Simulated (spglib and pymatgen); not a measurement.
Simulated powder pattern, Cu Kα1, λ = 1.54056 Å (kinematic, ideal powder, no thermal factors, no anomalous dispersion; the 14 strongest lines at most, above 1 %, up to 2θ = 90°):

| 2θ (°) | I/Imax (%) |
|---|---|
| 31.22 | 100 |
| 32.87 | 73 |
| 33.66 | 63 |
| 37.42 | 26 |
| 40.21 | 29 |
| 45.36 | 7.7 |
| 45.96 | 20 |
| 51.21 | 21 |
| 57.65 | 30 |
| 60.71 | 38 |
| 63.67 | 15 |
| 73.53 | 8.3 |
| 75.79 | 7.9 |
| 77.59 | 8.1 |

**Question.** Which structure gives this pattern?
A. Dy6CoTe2, P-62m (No. 189), a = b = 8.3179 Å, c = 3.9459 Å, α = β = 90.00°, γ = 120.00°
B. Dy2TeO2, I4/mmm (No. 139), a = b = 3.9114 Å, c = 12.4360 Å, α = β = γ = 90.00°
C. DyAgTe2, P-42₁m (No. 113), a = b = 7.1420 Å, c = 4.6720 Å, α = β = γ = 90.00°
D. Sc6CoTe2, P-62m (No. 189), a = b = 7.7294 Å, c = 3.7849 Å, α = β = 90.00°, γ = 120.00°

**Answer.** A, Dy6CoTe2, P-62m (No. 189), a = b = 8.3179 Å, c = 3.9459 Å, α = β = 90.00°, γ = 120.00°

Other candidates: Sc6CoTe2, DFT-relaxed, Materials Project mp-1206267; DyAgTe2, DFT-relaxed, Materials Project mp-4024; Dy2TeO2, DFT-relaxed, Materials Project mp-16037.

Coordinates from mp-1079700 of the Materials Project (computed, not measured). By spglib and pymatgen, symprec 0.01 Å.
